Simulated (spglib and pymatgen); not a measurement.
Space group R-3m, hexagonal axes (No. 166); a = b = 4.010 Å, c = 49.089 Å, α = β = 90.00°, γ = 120.00°

```tsv
atom	site	symmetry	x	y	z
Na	6c	3m	0.0000	0.0000	0.3987
Na	3a	-3m	0.0000	0.0000	0.0000
Na	6c	3m	0.0000	0.0000	0.2029
Br	3b	-3m	0.0000	0.0000	0.5000
Cl	6c	3m	0.0000	0.0000	0.0979
Cl	6c	3m	0.0000	0.0000	0.3006
```

### Question
Which lines does a powder of this crystal give with Cu Kα radiation (λ = 1.54184 Å)?

### Answer
Simulated powder pattern, Cu Kα, λ = 1.54184 Å (kinematic, ideal powder, no thermal factors, no anomalous dispersion; the 30 strongest lines at most, above 1 %, up to 2θ = 90°):

```json
[
 {"2θ (°)": "5.40", "d (Å)": "16.363", "I/Imax (%)": "19", "hkl": "(0003)"},
 {"2θ (°)": "10.81", "d (Å)": "8.182", "I/Imax (%)": "4.8", "hkl": "(0006)"},
 {"2θ (°)": "16.25", "d (Å)": "5.454", "I/Imax (%)": "2.4", "hkl": "(0009)"},
 {"2θ (°)": "21.73", "d (Å)": "4.091", "I/Imax (%)": "1.6", "hkl": "(0 0 0 12)"},
 {"2θ (°)": "25.72", "d (Å)": "3.464", "I/Imax (%)": "2.9", "hkl": "(1 0 -1 1)"},
 {"2θ (°)": "25.91", "d (Å)": "3.438", "I/Imax (%)": "2.8", "hkl": "(0 1 -1 2)"},
 {"2θ (°)": "26.68", "d (Å)": "3.341", "I/Imax (%)": "3.0", "hkl": "(1 0 -1 4)"},
 {"2θ (°)": "27.24", "d (Å)": "3.274", "I/Imax (%)": "14", "hkl": "(0 1 -1 5)"},
 {"2θ (°)": "27.25", "d (Å)": "3.273", "I/Imax (%)": "4.7", "hkl": "(0 0 0 15)"},
 {"2θ (°)": "28.69", "d (Å)": "3.112", "I/Imax (%)": "3.7", "hkl": "(1 0 -1 7)"},
 {"2θ (°)": "29.56", "d (Å)": "3.022", "I/Imax (%)": "1.9", "hkl": "(0 1 -1 8)"},
 {"2θ (°)": "31.56", "d (Å)": "2.835", "I/Imax (%)": "100", "hkl": "(1 0 -1 10)"},
 {"2θ (°)": "32.68", "d (Å)": "2.741", "I/Imax (%)": "1.9", "hkl": "(0 1 -1 11)"},
 {"2θ (°)": "36.41", "d (Å)": "2.467", "I/Imax (%)": "2.0", "hkl": "(0 1 -1 14)"},
 {"2θ (°)": "40.64", "d (Å)": "2.220", "I/Imax (%)": "2.5", "hkl": "(0 1 -1 17)"},
 {"2θ (°)": "45.23", "d (Å)": "2.005", "I/Imax (%)": "34", "hkl": "(1 1 -2 0)"},
 {"2θ (°)": "45.24", "d (Å)": "2.004", "I/Imax (%)": "33", "hkl": "(0 1 -1 20)"},
 {"2θ (°)": "53.61", "d (Å)": "1.710", "I/Imax (%)": "4.9", "hkl": "(1 1 -2 15)+(2 0 -2 5)"},
 {"2θ (°)": "53.62", "d (Å)": "1.709", "I/Imax (%)": "1.7", "hkl": "(1 0 -1 25)"},
 {"2θ (°)": "56.20", "d (Å)": "1.637", "I/Imax (%)": "17", "hkl": "(0 2 -2 10)"},
 {"2θ (°)": "56.22", "d (Å)": "1.636", "I/Imax (%)": "5.1", "hkl": "(0 0 0 30)"},
 {"2θ (°)": "65.90", "d (Å)": "1.417", "I/Imax (%)": "9.6", "hkl": "(2 0 -2 20)"},
 {"2θ (°)": "69.84", "d (Å)": "1.347", "I/Imax (%)": "1.4", "hkl": "(1 1 -2 27)+(2 0 -2 23)"},
 {"2θ (°)": "72.69", "d (Å)": "1.301", "I/Imax (%)": "1.5", "hkl": "(1 2 -3 5)"},
 {"2θ (°)": "74.89", "d (Å)": "1.268", "I/Imax (%)": "13", "hkl": "(2 1 -3 10)"},
 {"2θ (°)": "74.91", "d (Å)": "1.268", "I/Imax (%)": "12", "hkl": "(1 1 -2 30)"},
 {"2θ (°)": "83.52", "d (Å)": "1.157", "I/Imax (%)": "5.0", "hkl": "(3 0 -3 0)"},
 {"2θ (°)": "83.53", "d (Å)": "1.157", "I/Imax (%)": "9.6", "hkl": "(1 2 -3 20)"},
 {"2θ (°)": "83.56", "d (Å)": "1.157", "I/Imax (%)": "4.3", "hkl": "(1 0 -1 40)"},
 {"2θ (°)": "89.90", "d (Å)": "1.091", "I/Imax (%)": "1.1", "hkl": "(2 1 -3 25)"}
]
```

Structure: Materials Project mp-1221147, relaxed with DFT. (spglib and pymatgen; tolerance 0.01 Å.)
